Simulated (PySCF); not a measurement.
Gas-phase reaction: 4 B(CH3)3 + H2 → 4 BH2 + 3 C4H10 (isobutane)

Method: PySCF energies plus ideal-gas RRHO corrections (1 bar). S°(298 K) at PBE0/def2-TZVP differs from the NASA 1993 table for BH2 (+14 J/mol/K); whether the harmonic model or the table's entry is off was not settled. † marks an energy on the PBE0/def2-TZVP geometry and frequencies; other levels use their own. MP2 and CCSD(T) freeze the core. 6-31G* has spherical d functions here. Open shells (unrestricted): BH2 (multiplicity 2); the rest are closed-shell singlets. B3LYP is the form with VWN-RPA correlation. Methyl groups turn as free rotors in B(CH3)3. MP2 isn't extrapolated to the basis-set limit; its ΔH°(298 K) is 1286.4 kJ in def2-SVP and 1332.5 kJ in def2-TZVPP. CCSD(T) isn't extrapolated to the basis-set limit. The harmonic model lacks anharmonicity and excited electronic states, which grow with temperature; levels with a mode under 35 cm⁻¹ are left out. Internal rotation in C4H10 (isobutane) is treated as a harmonic vibration of one conformer, which makes the entropy rough.

ΔH° and ΔS° at 298 K: B3LYP/6-31G* 1297 kJ, 255 J/K; BLYP/def2-TZVP† 1335 kJ, 254 J/K; CCSD(T)/def2-SVP† 1268 kJ, 254 J/K; M06-2X/def2-TZVP† 1341 kJ, 254 J/K; MP2/def2-TZVPP† 1332 kJ, 254 J/K.

Task: With the heat capacities included, give log10 K (1 bar) at 500, 1000, 1200, 1600, 2000 K from B3LYP/6-31G*, BLYP/def2-TZVP†, CCSD(T)/def2-SVP†, M06-2X/def2-TZVP†, MP2/def2-TZVPP†.

Result: 
```tsv
T (K)	B3LYP/6-31G*	BLYP/def2-TZVP†	CCSD(T)/def2-SVP†	M06-2X/def2-TZVP†	MP2/def2-TZVPP†
500	-122.0	-126.1	-119.1	-126.7	-125.8
1000	-54.0	-56.2	-52.6	-56.4	-56.0
1200	-42.6	-44.5	-41.5	-44.7	-44.3
1600	-28.4	-29.8	-27.6	-29.9	-29.7
2000	-19.8	-20.9	-19.2	-21.1	-20.9
```
